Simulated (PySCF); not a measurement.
Gas-phase reaction: 2 Al + 2 HCl ⇌ AlHCl₂ + AlH

Computed with PySCF (xtb for GFN2) and rigid-rotor harmonic-oscillator thermochemistry at 1 bar. † marks an energy on the PBE0/def2-TZVP geometry and frequencies; other levels use their own. MP2 and CCSD(T) freeze the core. Open shells (unrestricted): Al (multiplicity 2, electronic degeneracy 6); the rest are closed-shell singlets. GFN2 has no spin-polarisation term. Spin-orbit splitting is ignored; it lowers the true energy and changes the entropy of Al. AlHCl₂: computed as isolated molecules; such fragments, hydroxides, amides, oligomers or adducts are transient or little studied in the gas. MP2 isn't extrapolated to the basis-set limit; its ΔH°(298 K) is -588.6 kJ in def2-SVP and -594.8 kJ in def2-TZVPP. CCSD(T) isn't extrapolated to the basis-set limit; its ΔH°(298 K) is -569.1 kJ in def2-SVP and -572.9 kJ in def2-TZVPP. The harmonic model lacks anharmonicity and excited electronic states, which grow with temperature; levels with a mode under 35 cm⁻¹ are left out.

ΔH° and ΔS° at 298 K: BLYP/def2-TZVP† -555 kJ, -227 J/K; CCSD(T)/def2-SVP† -569 kJ, -227 J/K; CCSD(T)/def2-TZVPP† -573 kJ, -227 J/K; GFN2-xTB -1044 kJ, -226 J/K; MP2/def2-SVP† -589 kJ, -227 J/K.

Task: With the heat capacities included, give log10 K (1 bar) at 500, 1200, 1400, 1600, 2500 K from BLYP/def2-TZVP†, CCSD(T)/def2-SVP†, CCSD(T)/def2-TZVPP†, GFN2-xTB, MP2/def2-SVP†.

Result: 
```json
[
 {"T (K)": "500", "BLYP/def2-TZVP†": "46.1", "CCSD(T)/def2-SVP†": "47.6", "CCSD(T)/def2-TZVPP†": "48.0", "GFN2-xTB": "97.2", "MP2/def2-SVP†": "49.6"},
 {"T (K)": "1200", "BLYP/def2-TZVP†": "12.3", "CCSD(T)/def2-SVP†": "12.9", "CCSD(T)/def2-TZVPP†": "13.1", "GFN2-xTB": "33.6", "MP2/def2-SVP†": "13.8"},
 {"T (K)": "1400", "BLYP/def2-TZVP†": "8.9", "CCSD(T)/def2-SVP†": "9.4", "CCSD(T)/def2-TZVPP†": "9.5", "GFN2-xTB": "27.1", "MP2/def2-SVP†": "10.1"},
 {"T (K)": "1600", "BLYP/def2-TZVP†": "6.3", "CCSD(T)/def2-SVP†": "6.8", "CCSD(T)/def2-TZVPP†": "6.9", "GFN2-xTB": "22.3", "MP2/def2-SVP†": "7.4"},
 {"T (K)": "2500", "BLYP/def2-TZVP†": "-0.1", "CCSD(T)/def2-SVP†": "0.2", "CCSD(T)/def2-TZVPP†": "0.3", "GFN2-xTB": "10.1", "MP2/def2-SVP†": "0.6"}
]
```
